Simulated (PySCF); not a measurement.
Gas-phase reaction: 3 CH₃SiH₃ + C₃H₆ (cyclic) → 3 (CH₃)₂SiH₂

Computed with PySCF (xtb for GFN2) and rigid-rotor harmonic-oscillator thermochemistry at 1 bar. † marks an energy on the PBE0/def2-TZVP geometry and frequencies; other levels use their own. CCSD(T) freezes the core. 6-31G* has spherical d functions here. All species are closed-shell singlets. B3LYP is the form with VWN-RPA correlation. CCSD(T) isn't extrapolated to the basis-set limit; its ΔH°(298 K) is -197.8 kJ in def2-SVP and -229.9 kJ in def2-TZVPP. The harmonic model lacks anharmonicity and excited electronic states, which grow with temperature; levels with a mode under 35 cm⁻¹ are left out. Internal rotation in CH₃SiH₃, (CH₃)₂SiH₂ is treated as a harmonic vibration of one conformer, which makes the entropy rough.

ΔH° and ΔS° at 298 K: B3LYP/6-31G* -208 kJ, -111 J/K; B3LYP/def2-TZVP† -215 kJ, -111 J/K; CCSD(T)/def2-SVP† -198 kJ, -111 J/K; CCSD(T)/def2-TZVPP† -230 kJ, -111 J/K; GFN2-xTB -30 kJ, -102 J/K.

Task: With the heat capacities included, give log10 K (1 bar) at 500, 600, 1200, 1600, 2000 K from B3LYP/6-31G*, B3LYP/def2-TZVP†, CCSD(T)/def2-SVP†, CCSD(T)/def2-TZVPP†, GFN2-xTB.

Result: 
```json
[
 {"T (K)": "500", "B3LYP/6-31G*": "16.0", "B3LYP/def2-TZVP†": "16.8", "CCSD(T)/def2-SVP†": "15.0", "CCSD(T)/def2-TZVPP†": "18.3", "GFN2-xTB": "-2.1"},
 {"T (K)": "600", "B3LYP/6-31G*": "12.5", "B3LYP/def2-TZVP†": "13.1", "CCSD(T)/def2-SVP†": "11.6", "CCSD(T)/def2-TZVPP†": "14.4", "GFN2-xTB": "-2.5"},
 {"T (K)": "1200", "B3LYP/6-31G*": "3.8", "B3LYP/def2-TZVP†": "4.1", "CCSD(T)/def2-SVP†": "3.4", "CCSD(T)/def2-TZVPP†": "4.8", "GFN2-xTB": "-3.6"},
 {"T (K)": "1600", "B3LYP/6-31G*": "1.7", "B3LYP/def2-TZVP†": "2.0", "CCSD(T)/def2-SVP†": "1.4", "CCSD(T)/def2-TZVPP†": "2.4", "GFN2-xTB": "-3.8"},
 {"T (K)": "2000", "B3LYP/6-31G*": "0.5", "B3LYP/def2-TZVP†": "0.7", "CCSD(T)/def2-SVP†": "0.2", "CCSD(T)/def2-TZVPP†": "1.1", "GFN2-xTB": "-3.9"}
]
```
